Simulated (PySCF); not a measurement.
Gas-phase reaction: 4 SiF(OH)3 + 2 H ⇌ 2 SiF2(OH)2 + 3 H2O2 + 2 H2SiO

Computed with PySCF (xtb for GFN2) and rigid-rotor harmonic-oscillator thermochemistry at 1 bar. S°(298 K) at PBE0/def2-TZVP differs from the NASA 1993 table for H2O2 (-8 J/mol/K); whether the harmonic model or the table's entry is off was not settled. † marks an energy on the PBE0/def2-TZVP geometry and frequencies; other levels use their own. MP2 and CCSD(T) freeze the core. 6-31G* has spherical d functions here. Open shells (unrestricted): H (multiplicity 2); the rest are closed-shell singlets. GFN2 has no spin-polarisation term. B3LYP is the form with VWN-RPA correlation. No R ln 2 is added for the mirror-image form of SiF(OH)3, SiF2(OH)2, H2O2. SiF(OH)3, SiF2(OH)2, H2SiO: computed as isolated molecules; such fragments, hydroxides, amides, oligomers or adducts are transient or little studied in the gas. MP2 isn't extrapolated to the basis-set limit; its ΔH°(298 K) is 1620.0 kJ in def2-SVP and 1711.8 kJ in def2-TZVPP. CCSD(T) isn't extrapolated to the basis-set limit; its ΔH°(298 K) is 1515.9 kJ in def2-SVP and 1624.2 kJ in def2-TZVPP. The harmonic model lacks anharmonicity and excited electronic states, which grow with temperature; levels with a mode under 35 cm⁻¹ are left out. Internal rotation in SiF(OH)3, SiF2(OH)2, H2O2 is treated as a harmonic vibration of one conformer, which makes the entropy rough. Warning, large T1 diagnostic: H2SiO (CCSD(T)/def2-TZVPP†). Warning, point group unlike the PBE0 one: H2O2, SiF(OH)3 (B3LYP/6-31G*, GFN2-xTB).

| level | ΔE electronic, kJ | ΔH°(298 K), kJ | ΔS°(298 K), J/K | ΔG°(2500 K), kJ |
|---|---|---|---|---|
| B3LYP/6-31G* | 1421 | 1427 | 200 | 1117 |
| B3LYP/def2-TZVP† | 1531 | 1536 | 262 | 1073 |
| CCSD(T)/def2-TZVPP† | 1620 | 1624 | 262 | 1161 |
| GFN2-xTB | 900 | 903 | 298 | 340 |
| HF/6-31G* | 1722 | 1739 | 241 | 1342 |
| M06-2X/def2-TZVP† | 1707 | 1711 | 262 | 1248 |
| MP2/def2-SVP† | 1616 | 1620 | 262 | 1157 |
| PBE0/def2-TZVP | 1600 | 1605 | 262 | 1142 |
| r2SCAN/def2-TZVP† | 1617 | 1622 | 262 | 1159 |
| ωB97X-V/def2-TZVP† | 1603 | 1608 | 262 | 1144 |
ΔH° is lowest at GFN2-xTB and highest at HF/6-31G*. No reference value is set beside these.
